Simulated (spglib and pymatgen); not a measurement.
Space group P-6m2 (No. 187); a = b = 3.8510 Å, c = 3.9204 Å, α = β = 90.00°, γ = 120.00°

```csv
atom,site,symmetry,x,y,z
Tb,1a,-6m2,0.0000,0.0000,0.0000
H,1c,-6m2,0.3333,0.6667,0.0000
Se,1f,-6m2,0.6667,0.3333,0.5000
```

**Question.** Describe the stacking of atomic layers parallel to (110) and the surface mesh of an ideal cut.

**Answer.** Surface mesh 3.920 Å × 6.670 Å, angle 90.0°, area 26.15 Å². The stacking repeats (up to a lateral shift) every 1.926 Å. Layers (atoms within 0.1 Å grouped), per mesh:

| layer | height (Å) | atoms | gap to next (Å) |
|---|---|---|---|
| 1 | 0.00 | H Se Tb | 1.93 |

Coordinates from mp-1207080 of the Materials Project (computed, not measured). Analysis: spglib and pymatgen, 0.01 Å.
